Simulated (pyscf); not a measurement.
Thermochemistry of product channels of F–Al [singlet] + ethylene (H₂C=CH₂) on the singlet surface, in kJ/mol, from CCSD(T)/def2-TZVPP + ΔMP2(QZVPP) energies (ideal gas, 1 atm, RRHO with modes under 100 cm⁻¹ raised to 100, one conformer, R ln 2 for chiral ones without a mode under 150 cm⁻¹). Single points on ωB97X-D3(BJ)/def2-SVP structures (PySCF, gas phase). MP2 and CC: frozen core, UHF for open shells. ΔMP2 is the change of the MP2 total energy from the triple- to the quadruple-zeta basis.

```json
[
 {"products": "cyclic C₂H₄AlF (SMILES [F][Al]1[CH2][CH2]1)", "ΔE": "+47.4", "ΔH(298 K)": "+47.0", "ΔG(600 K)": "+129.4", "ΔG(1200 K)": "+205.0"},
 {"products": "F–CH₂–CH₂–Al [singlet]", "ΔE": "…", "ΔH(298 K)": "+189.0", "ΔG(600 K)": "+265.7", "ΔG(1200 K)": "+338.4"},
 {"products": "F–AlH₂ + acetylene (HC≡CH)", "ΔE": "+142.8", "ΔH(298 K)": "+118.4", "ΔG(600 K)": "+113.2", "ΔG(1200 K)": "+100.7"},
 {"products": "H₂C=CH–AlH–F", "ΔE": "-56.6", "ΔH(298 K)": "-62.5", "ΔG(600 K)": "+10.6", "ΔG(1200 K)": "…"}
]
```

Task: Fill in the missing entries.

Result: 
- F–CH₂–CH₂–Al [singlet], ΔE: +183.1
- H₂C=CH–AlH–F, ΔG(1200 K): +76.2

The channel to H₂C=CH–AlH–F turns unfavourable between 298 and 1200 K (ΔG from -25.5 kJ/mol to +76.2 kJ/mol).

These are energies of the channels, which say nothing of barriers. The CCSD(T) − MP2 part came from the unnamed code, without density fitting, on the same reference.
